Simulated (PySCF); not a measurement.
trifluoroiodomethane (CF3I), singlet, geometry from GFN2-xTB (all electrons, no relativity), with bond 5-2 at 2.2 times its length; PBE/STO-3G (PySCF).

PySCF was given this input:
```python
from pyscf import gto, scf, dft

mol = gto.Mole()
mol.atom = '''
    F    -1.665358    1.188752   -0.236408
    C    -1.182197   -0.023551   -0.030908
    F    -1.667417   -0.476626    1.111300
    F    -1.605462   -0.810502   -1.004000
    I     3.557921    0.070879    0.093020
'''
mol.basis = 'sto-3g'
mol.charge = 0
mol.spin = 0
mol.verbose = 4
mol.build()

mf = dft.RKS(mol)
mf.xc = 'pbe'
mf.kernel()
mo_i, mo_e, stable_i, stable_e = mf.stability(internal=True, external=True, return_status=True, nroots=6, tol=1e-6)
print('internally stable:', stable_i, ' externally stable:', stable_e)
if not stable_e:
    umf = mf.to_uhf() if not hasattr(mf, 'xc') else mf.to_uks()
    umf.scf_summary = {}
    umf.kernel(umf.make_rdm1(mo_e, umf.mo_occ))
```

Question: What does PySCF print? Leave out banner, timings and long lists.

Answer: 
```
PySCF version 2.14.0

[INPUT] verbose = 4
[INPUT] num. atoms = 5
[INPUT] num. electrons = 86
[INPUT] charge = 0
[INPUT] spin (= nelec alpha-beta = 2S) = 0
[INPUT] symmetry False subgroup None
[INPUT] Mole.unit = angstrom
[INPUT] Symbol           X                Y                Z      unit          X                Y                Z       unit  Magmom
[...]
nuclear repulsion = 301.890487708749
number of shells = 23
number of NR pGTOs = 141
number of NR cGTOs = 47
basis = sto-3g
ecp = {}

******** <class 'pyscf.dft.rks.RKS'> ********
method = RKS
initial guess = minao
damping factor = 0
level_shift factor = 0
DIIS = <class 'pyscf.scf.diis.CDIIS'>
diis_start_cycle = 1
diis_space = 8
diis_damp = 0
SCF conv_tol = 1e-09
SCF conv_tol_grad = None
SCF max_cycles = 50
direct_scf = True
direct_scf_tol = 1e-13
XC library pyscf.dft.libxc version 7.1.2
    S. Lehtola, C. Steigemann, M. J. T. Oliveira, and M. A. L. Marques,  SoftwareX 7, 1–5 (2018)
XC functionals = pbe
    J. P. Perdew, K. Burke, and M. Ernzerhof,  Phys. Rev. Lett. 77, 3865 (1996)
    J. P. Perdew, K. Burke, and M. Ernzerhof,  Phys. Rev. Lett. 78, 1396 (1997)
    J. P. Perdew, K. Burke, and M. Ernzerhof,  Phys. Rev. Lett. 77, 3865 (1996)
    J. P. Perdew, K. Burke, and M. Ernzerhof,  Phys. Rev. Lett. 78, 1396 (1997)
radial grids:
    Treutler-Ahlrichs [JCP 102, 346 (1995); DOI:10.1063/1.469408] (M4) radial grids

becke partition: Becke, JCP 88, 2547 (1988); DOI:10.1063/1.454033
pruning grids: <function nwchem_prune>
grids dens level: 3
symmetrized grids: False
atomic radii adjust function: <function treutler_atomic_radii_adjust>
small_rho_cutoff = 0
Set gradient conv threshold to 3.16228e-05
Initial guess from minao.
tot grids = 78864
init E= -7163.66041288944
cycle= 1 E= -7184.17158624913  delta_E= -20.5  |g|= 0.841  |ddm|= 2.93
cycle= 2 E= -7173.81134344927  delta_E= 10.4  |g|= 1.03  |ddm|= 7.94
cycle= 3 E= -7184.32483520644  delta_E= -10.5  |g|= 0.485  |ddm|= 7.97
cycle= 4 E= -7184.36086618073  delta_E= -0.036  |g|= 0.379  |ddm|= 0.347
cycle= 5 E= -7174.05019401769  delta_E= 10.3  |g|= 0.669  |ddm|= 7.84

cycle= 6 E= -7184.05712573261  delta_E=  -10  |g|= 0.126  |ddm|= 6.94
cycle= 7 E= -7184.3891879123  delta_E= -0.332  |g|= 0.221  |ddm|= 3.62
cycle= 8 E= -7184.38755439666  delta_E= 0.00163  |g|= 0.232  |ddm|= 0.0139
cycle= 9 E= -7184.05643704564  delta_E= 0.331  |g|= 0.133  |ddm|= 3.62
cycle= 10 E= -7184.06618302209  delta_E= -0.00975  |g|= 0.149  |ddm|= 3.47
cycle= 11 E= -7184.05382736435  delta_E= 0.0124  |g|= 0.16  |ddm|= 3.47
cycle= 12 E= -7184.05638250573  delta_E= -0.00256  |g|= 0.134  |ddm|= 0.043
cycle= 13 E= -7184.36442458405  delta_E= -0.308  |g|= 0.344  |ddm|= 3.62
cycle= 14 E= -7184.37169131009  delta_E= -0.00727  |g|= 0.311  |ddm|= 0.0428
cycle= 15 E= -7184.38515273084  delta_E= -0.0135  |g|= 0.243  |ddm|= 0.0979
cycle= 16 E= -7184.39394852316  delta_E= -0.0088  |g|= 0.196  |ddm|= 0.134
cycle= 17 E= -7184.39492003205  delta_E= -0.000972  |g|= 0.195  |ddm|= 0.0285
cycle= 18 E= -7184.0502937155  delta_E= 0.345  |g|= 0.189  |ddm|= 3.62
cycle= 19 E= -7184.05167048442  delta_E= -0.00138  |g|= 0.178  |ddm|= 0.0206
cycle= 20 E= -7174.0661838012  delta_E= 9.99  |g|= 0.644  |ddm|= 6.92
cycle= 21 E= -7174.06235258841  delta_E= 0.00383  |g|= 0.649  |ddm|= 0.0428
cycle= 22 E= -7174.06618902574  delta_E= -0.00384  |g|= 0.644  |ddm|= 0.0532
cycle= 23 E= -7184.37169126504  delta_E= -10.3  |g|= 0.31  |ddm|= 7.85
cycle= 24 E= -7184.37310502416  delta_E= -0.00141  |g|= 0.304  |ddm|= 0.0113
cycle= 25 E= -7184.38124577325  delta_E= -0.00814  |g|= 0.264  |ddm|= 0.0999
cycle= 26 E= -7184.04991832748  delta_E= 0.331  |g|= 0.192  |ddm|= 3.63
cycle= 27 E= -7174.06200812556  delta_E= 9.99  |g|= 0.649  |ddm|= 6.92
cycle= 28 E= -7174.06317271176  delta_E= -0.00116  |g|= 0.648  |ddm|= 0.136
cycle= 29 E= -7174.06313065146  delta_E= 4.21e-05  |g|= 0.648  |ddm|= 0.0194
cycle= 30 E= -7174.06292332086  delta_E= 0.000207  |g|= 0.648  |ddm|= 0.0755
[...]
SCF not converged.
<class 'pyscf.dft.rks.RKS'> wavefunction has an internal instability
<class 'pyscf.dft.rks.RKS'> wavefunction has an real -> complex instability
<class 'pyscf.dft.rks.RKS'> wavefunction has an RHF/RKS -> UHF/UKS instability
internally stable: False  externally stable: False
[...]
symmetrized grids: False
atomic radii adjust function: <function treutler_atomic_radii_adjust>
small_rho_cutoff = 0
Set gradient conv threshold to 3.16228e-05
init E= -7176.67919634558
cycle= 1 E= -7183.62422475745  delta_E= -6.95  |g|= 0.976  |ddm|= 5.18
cycle= 2 E= -7173.53195094822  delta_E= 10.1  |g|= 0.92  |ddm|= 5.77
cycle= 3 E= -7184.30913473987  delta_E= -10.8  |g|= 0.359  |ddm|= 5.74
cycle= 4 E= -7184.3103211349  delta_E= -0.00119  |g|= 0.356  |ddm|= 0.665

cycle= 5 E= -7184.05629182985  delta_E= 0.254  |g|= 0.0947  |ddm|= 2.57
cycle= 6 E= -7184.36489119503  delta_E= -0.309  |g|= 0.243  |ddm|= 2.57
cycle= 7 E= -7184.3810513519  delta_E= -0.0162  |g|= 0.189  |ddm|= 0.0716
cycle= 8 E= -7184.04982961519  delta_E= 0.331  |g|= 0.136  |ddm|= 2.56

cycle= 9 E= -7184.05019735684  delta_E= -0.000368  |g|= 0.134  |ddm|= 0.00563
cycle= 10 E= -7184.05193180127  delta_E= -0.00173  |g|= 0.124  |ddm|= 0.0493
cycle= 11 E= -7184.06279953364  delta_E= -0.0109  |g|= 0.111  |ddm|= 2.35
cycle= 12 E= -7184.06172703069  delta_E= 0.00107  |g|= 0.108  |ddm|= 0.602
cycle= 13 E= -7184.06582493795  delta_E= -0.0041  |g|= 0.107  |ddm|=  1.9

cycle= 14 E= -7184.49380006288  delta_E= -0.428  |g|= 0.18  |ddm|= 2.42
cycle= 15 E= -7184.36044044238  delta_E= 0.133  |g|= 0.252  |ddm|= 0.915
cycle= 16 E= -7184.3603063835  delta_E= 0.000134  |g|= 0.253  |ddm|= 0.000497
cycle= 17 E= -7184.37117102601  delta_E= -0.0109  |g|= 0.222  |ddm|= 0.06
cycle= 18 E= -7184.39416138708  delta_E= -0.023  |g|= 0.134  |ddm|= 0.151
cycle= 19 E= -7184.05250572601  delta_E= 0.342  |g|= 0.126  |ddm|= 2.56
cycle= 20 E= -7184.05028006367  delta_E= 0.00223  |g|= 0.134  |ddm|= 0.529
cycle= 21 E= -7184.05030679559  delta_E= -2.67e-05  |g|= 0.136  |ddm|= 0.233
cycle= 22 E= -7184.0510068945  delta_E= -0.0007  |g|= 0.136  |ddm|= 2.45

cycle= 23 E= -7184.06326179207  delta_E= -0.0123  |g|= 0.123  |ddm|= 2.42
cycle= 24 E= -7184.08810555917  delta_E= -0.0248  |g|= 0.115  |ddm|= 2.08
cycle= 25 E= -7184.38389377247  delta_E= -0.296  |g|= 0.175  |ddm|= 2.56
cycle= 26 E= -7184.38027857175  delta_E= 0.00362  |g|= 0.19  |ddm|= 0.0425
cycle= 27 E= -7184.37380636505  delta_E= 0.00647  |g|= 0.213  |ddm|= 0.0548
cycle= 28 E= -7184.38361039798  delta_E= -0.0098  |g|= 0.177  |ddm|= 0.0564
cycle= 29 E= -7184.07466602733  delta_E= 0.309  |g|= 0.117  |ddm|= 2.56
cycle= 30 E= -7184.05686775054  delta_E= 0.0178  |g|= 0.114  |ddm|= 2.35
cycle= 31 E= -7184.06639557763  delta_E= -0.00953  |g|= 0.116  |ddm|=  2.4
cycle= 32 E= -7184.09563653992  delta_E= -0.0292  |g|= 0.117  |ddm|= 1.91
cycle= 33 E= -7184.10922152508  delta_E= -0.0136  |g|= 0.109  |ddm|= 2.18
cycle= 34 E= -7184.10748588273  delta_E= 0.00174  |g|= 0.11  |ddm|= 0.542
cycle= 35 E= -7184.38635379036  delta_E= -0.279  |g|= 0.163  |ddm|= 2.56
cycle= 36 E= -7184.38687568412  delta_E= -0.000522  |g|= 0.162  |ddm|= 0.128
cycle= 37 E= -7184.38746970574  delta_E= -0.000594  |g|= 0.16  |ddm|= 0.0144
cycle= 38 E= -7184.38733627119  delta_E= 0.000133  |g|= 0.161  |ddm|= 0.0108

cycle= 39 E= -7184.10948548714  delta_E= 0.278  |g|= 0.105  |ddm|= 2.56

cycle= 40 E= -7184.10899919477  delta_E= 0.000486  |g|= 0.104  |ddm|= 0.194

cycle= 41 E= -7184.08582735101  delta_E= 0.0232  |g|= 0.108  |ddm|= 1.99
cycle= 42 E= -7184.09030113792  delta_E= -0.00447  |g|= 0.105  |ddm|= 1.85
cycle= 43 E= -7184.11212706861  delta_E= -0.0218  |g|= 0.132  |ddm|= 1.84
cycle= 44 E= -7184.38423272259  delta_E= -0.272  |g|= 0.174  |ddm|= 2.55
cycle= 45 E= -7184.11015875971  delta_E= 0.274  |g|= 0.105  |ddm|= 2.56
cycle= 46 E= -7184.39043391401  delta_E= -0.28  |g|= 0.147  |ddm|= 2.55
cycle= 47 E= -7184.38256917895  delta_E= 0.00786  |g|= 0.18  |ddm|= 0.125
cycle= 48 E= -7184.38640163602  delta_E= -0.00383  |g|= 0.165  |ddm|= 0.05
cycle= 49 E= -7184.05144763375  delta_E= 0.335  |g|= 0.145  |ddm|= 2.56
cycle= 50 E= -7184.0506660315  delta_E= 0.000782  |g|= 0.147  |ddm|= 1.59
SCF not converged.
SCF energy = -7184.0506660315 after 50 cycles  <S^2> = 0.052769497  2S+1 = 1.1004899
```

The run did not converge; its last values are not results.
